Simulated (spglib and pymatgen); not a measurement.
# BaHfS3: a form to analyse

Space group Pnma (No. 62); a = 7.0447 Å, b = 9.9760 Å, c = 7.0192 Å, α = β = γ = 90.00°

```csv
atom,site,symmetry,x,y,z
Ba,4c,.m.,0.0372,0.2500,0.0070
Hf,4b,-1,0.0000,0.0000,0.5000
S,4c,.m.,0.0022,0.7500,0.4468
S,8d,1,0.2842,0.0276,0.2838
```

### Question
Compute the powder pattern for Ag Kα radiation (λ = 0.560885 Å).

### Answer
Simulated powder pattern, Ag Kα, λ = 0.560885 Å (kinematic, ideal powder, no thermal factors, no anomalous dispersion; the 30 strongest lines at most, above 1 %, up to 2θ = 30°):

```csv
2θ (°),d (Å),I/Imax (%),hkl
6.45,4.988,3.5,(020)
6.47,4.972,7.6,(101)
9.14,3.522,100,(121)+(200)
9.17,3.510,20,(002)
12.91,2.494,18,(040)
12.95,2.486,33,(202)
15.84,2.035,11,(240)
15.86,2.033,30,(321)+(042)
15.89,2.029,24,(123)
18.33,1.761,29,(242)+(400)
18.39,1.755,5.8,(004)
19.44,1.661,3.1,(341)+(420)
20.49,1.577,10,(161)
20.53,1.574,4.1,(402)
20.54,1.573,8.0,(323)
20.57,1.571,4.7,(204)
22.48,1.439,5.2,(440)
22.54,1.435,6.2,(044)
24.30,1.332,5.4,(361)
24.33,1.331,15,(163)+(442)
24.36,1.329,6.1,(244)
24.40,1.327,7.1,(125)
26.08,1.243,2.8,(404)
27.60,1.176,2.8,(280)
27.62,1.175,2.9,(082)
27.64,1.174,3.5,(363)
27.66,1.173,3.3,(523)
27.71,1.171,5.3,(325)
29.14,1.115,5.0,(282)
29.20,1.113,3.7,(444)
```

The structure is the DFT-relaxed one (GGA, GGA+U or r2SCAN) of Materials Project entry mp-1105549. Worked out with spglib and pymatgen to 0.01 Å.
